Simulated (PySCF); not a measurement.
Gas-phase reaction: 3 SiHBr3 ⇌ SiH3Br + 2 SiBr4

Method: PySCF energies (xtb for GFN2) plus ideal-gas RRHO corrections (1 bar). Table values come from the NASA 1993 polynomials. † marks an energy on the PBE0/def2-TZVP geometry and frequencies; other levels use their own. MP2 freezes the core. 6-31G* has spherical d functions here. All species are closed-shell singlets. Br: all electrons, no relativistic terms. For this reaction the table lies outside the span of B3LYP, M06-2X, MP2, PBE0, r2SCAN, ωB97M-V, ωB97X-V in their largest bases here; which side is off was not settled. MP2 isn't extrapolated to the basis-set limit; its ΔH°(298 K) is 7.4 kJ in def2-SVP and 7.4 kJ in def2-TZVPP. The harmonic model lacks anharmonicity and excited electronic states, which grow with temperature; levels with a mode under 35 cm⁻¹ are left out. Soft modes under 120 cm⁻¹ make the harmonic entropy rough for SiHBr3, SiBr4. The table's entry may be an old estimate for SiHBr3, SiH3Br, SiBr4 (not checked at source).

| level | ΔH°(298 K), kJ | minus table | ΔG°(1600 K), kJ |
|---|---|---|---|
| table | -0.4 | - | 33.3 |
| BLYP/def2-TZVP† | 21.4 | 21.8 | 64.4 |
| GFN2-xTB | 68.1 | 68.5 | 106.6 |
| HF/6-31G* | 27.7 | 28.1 | 71.1 |
| M06-2X/def2-TZVP† | 17.8 | 18.2 | 60.8 |
| MP2/def2-SVP† | 7.4 | 7.8 | 50.4 |
| PBE/def2-SVP | 12.9 | 13.3 | 55.7 |
| PBE/def2-TZVP† | 16.9 | 17.3 | 59.9 |
| PBE0/def2-SVP† | 14.5 | 14.9 | 57.5 |
| r2SCAN/def2-TZVP† | 16.2 | 16.6 | 59.2 |
| LDA/def2-TZVP† | 13.0 | 13.4 | 56.0 |
